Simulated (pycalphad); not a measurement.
An equivalent pycalphad script:

```python
from pycalphad import Database, equilibrium, calculate, variables as v
import numpy as np
db = Database('COST507.tdb')
comps = ['CU', 'NI', 'VA']
phases = ['FCC_A1', 'LIQUID']
eq = equilibrium(db, comps, phases, {v.X('NI'): 0.0037, v.T: np.arange(1950, 499, -40), v.P: 101325, v.N: 1}, output=['HM', 'SM'])
```

Source of the numbers: pycalphad with the COST 507 light-alloy database (1999); pressure 1 atm. These are 1990s assessments: newer ones move some temperatures and phases. Amounts are mole fractions of atoms. Kinetics are ignored, which matters at the lower temperatures.

Results at three of the temperatures:

```
T = 1190.00 K, P = 101325 Pa, N = 1 mol of atoms
G = -59390 J/mol, H = 24374 J/mol, S = 70.39 J/(mol K)  (SER reference)
chemical potentials (J/mol): Cu -59231, Ni -102203
phase             fraction      x(Cu)      x(Ni)
FCC_A1              1.0000     0.9963     0.0037
```

```
T = 1110.00 K, P = 101325 Pa, N = 1 mol of atoms
G = -53839 J/mol, H = 22043 J/mol, S = 68.36 J/(mol K)  (SER reference)
chemical potentials (J/mol): Cu -53693, Ni -93141
phase             fraction      x(Cu)      x(Ni)
FCC_A1              1.0000     0.9963     0.0037
```

```
T = 510.00 K, P = 101325 Pa, N = 1 mol of atoms
G = -18527 J/mol, H = 5419 J/mol, S = 46.95 J/(mol K)  (SER reference)
chemical potentials (J/mol): Cu -18476, Ni -32110
phase             fraction      x(Cu)      x(Ni)
FCC_A1              1.0000     0.9963     0.0037
```

Changes of the phase set, refined by bisection:

```tsv
T (°C)	phases above	phases below
1086.9	liquid	fcc + liquid
1086.1	fcc + liquid	fcc
```

FCC_A1 is fcc.
